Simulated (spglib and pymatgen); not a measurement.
## LuAgSe2: one structure

```
LuAgSe2
1.0
    4.13835     0.00000     0.00000
    0.00000     6.79819     0.00000
    0.00000     0.00000    13.52865
Lu Ag Se
4 4 8
Direct
  0.27320   0.71079   0.62908
  0.22680   0.28921   0.12908
  0.77320   0.78921   0.37092
  0.72680   0.21079   0.87092
  0.50762   0.71001   0.87690
  0.99238   0.28999   0.37690
  0.00762   0.78999   0.12310
  0.49238   0.21001   0.62310
  0.77415   0.91557   0.72580
  0.72585   0.08443   0.22580
  0.27415   0.58443   0.27420
  0.22585   0.41557   0.77420
  0.76942   0.51817   0.52806
  0.73058   0.48183   0.02806
  0.26942   0.98183   0.47194
  0.23058   0.01817   0.97194
```

Compute the reciprocal basis b1, b2, b3 (a_i·b_j = 2π δ_ij).

rows in 1/Å:
```
1.5183  0.0000  0.0000
0.0000  0.9242  0.0000
0.0000  0.0000  0.4644
```

Zone volume 0.6517 Å⁻³.

How many irreducible k-points remain of a Γ-centred 11×7×4 mesh, with time reversal?

72 of 308.

Structure: Materials Project mp-1189356, relaxed with DFT. By spglib and pymatgen, symprec 0.01 Å.
